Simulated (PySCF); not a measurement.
B3LYP has the VWN-RPA correlation part, as in Gaussian. 

Cartesian coordinates (Å):
```xyz
22

W      0.0326    -0.2180     0.1176
F     -0.1302    -0.5516     1.9749
C      1.5661    -0.4343    -1.4192
H      2.1790     0.4481    -1.6446
H      1.0015    -0.6984    -2.3353
H      2.2306    -1.2849    -1.1911
C      0.0496    -2.3071    -0.2972
H     -0.8427    -2.6727     0.2473
H      0.9378    -2.7776     0.1566
H     -0.0176    -2.6134    -1.3510
C     -0.1294     1.6018    -1.0909
H     -0.7993     1.4340    -1.9524
H      0.8055     2.0461    -1.4568
H     -0.6268     2.3354    -0.4290
C     -2.0610     0.0141    -0.1755
H     -2.4970    -0.7316     0.5167
H     -2.3240    -0.2751    -1.2081
H     -2.4995     0.9986     0.0394
C      1.5937     1.0256     0.9341
H      2.2584     0.3028     1.4437
H      1.1115     1.6531     1.7045
H      2.1766     1.6498     0.2481
```
Charge 0, spin multiplicity 1.

Task: What is the computed LUMO, HOMO–LUMO gap, total energy, HOMO and dipole moment (B3LYP-D3(BJ)/def2-TZVP // r2SCAN-D4/def2-SVP (PySCF 2.14.0))?

Result: 
```json
{
 "LUMO": "-2.58 eV",
 "HOMO–LUMO gap": "4.66 eV",
 "total_energy": "-9978.04 eV",
 "HOMO": "-7.24 eV",
 "dipole_moment": "1.25 D"
}
```
